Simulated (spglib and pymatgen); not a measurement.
**Ba3SrIr2O9 in C2/c**

Space group C2/c (No. 15); a = 6.1091 Å, b = 10.4597 Å, c = 15.0695 Å, α = γ = 90.00°, β = 93.11°

```csv
atom,site,symmetry,x,y,z
Ba,4e,2,0.0000,0.0115,0.2500
Ba,8f,1,0.0071,0.6661,0.0914
Sr,4a,-1,0.0000,0.0000,0.0000
Ir,8f,1,0.0253,0.3355,0.1660
O,8f,1,0.2750,0.4077,0.1081
O,4e,2,0.0000,0.4906,0.2500
O,8f,1,0.0499,0.1798,0.0959
O,8f,1,0.2276,0.2613,0.2667
O,8f,1,0.3267,0.0922,0.5739
```

Question: Decompose the zone-centre vibrations into irreducible representations and say which are IR or Raman active.

Answer: Point group 2/m, 30 atoms in the primitive cell, 90 modes. Γ = 20Ag + 22Bg + 23Au + 25Bu. Acoustic: Au + 2Bu. IR active: 22Au + 23Bu. Raman active: 20Ag + 22Bg. Silent: none. (Labels as in phonopy's character tables, standard setting.)

The structure is the DFT-relaxed one (GGA, GGA+U or r2SCAN) of Materials Project entry mp-554266. (spglib and pymatgen; tolerance 0.01 Å.)
